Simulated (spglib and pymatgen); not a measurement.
```cif
data_B32Er8Rh32
_chemical_formula_sum 'Er8 B32 Rh32'
_space_group_name_H-M_alt 'I41/acd :1'
_space_group_IT_number 142
_space_group_name_Hall 'I 4bw 2aw -1bw'
_cell_length_a 7.54246
_cell_length_b 7.54246
_cell_length_c 14.90365
_cell_angle_alpha 90.000
_cell_angle_beta 90.000
_cell_angle_gamma 90.000
loop_
_atom_site_label
_atom_site_type_symbol
_atom_site_symmetry_multiplicity
_atom_site_Wyckoff_symbol
_atom_site_fract_x
_atom_site_fract_y
_atom_site_fract_z
_atom_site_occupancy
Er1 Er 8 b 0.00000 0.00000 0.25000 1
B1 B 32 g 0.17042 0.36194 0.16786 1
Rh1 Rh 32 g 0.11590 0.15353 0.06353 1
```

Task: Describe the stacking of atomic layers parallel to (110) and the surface mesh of an ideal cut.

Result: Surface mesh 9.164 Å × 9.164 Å, angle 108.8°, area 79.49 Å². The stacking repeats (up to a lateral shift) every 5.333 Å. Layers (atoms within 0.1 Å grouped), per mesh:

```
layer  height (Å)   atoms  gap to next (Å)
-----  ----------  ------  ---------------
1            0.00      B2             0.21
2            0.21     Rh2             0.21
3            0.42     Rh2             0.21
4            0.62      B2             0.83
5            1.46  Rh2 B2             0.19
6            1.65     Er2             0.19
7            1.83  B2 Rh2             0.83
8            2.67      B2             0.21
9            2.87     Rh2             0.21
10           3.08     Rh2             0.21
11           3.29      B2             0.83
12           4.13  Rh2 B2             0.19
13           4.31     Er2             0.19
14           4.50  B2 Rh2             0.83
```

Structure: Materials Project mp-14481, relaxed with DFT. (spglib and pymatgen; tolerance 0.01 Å.)
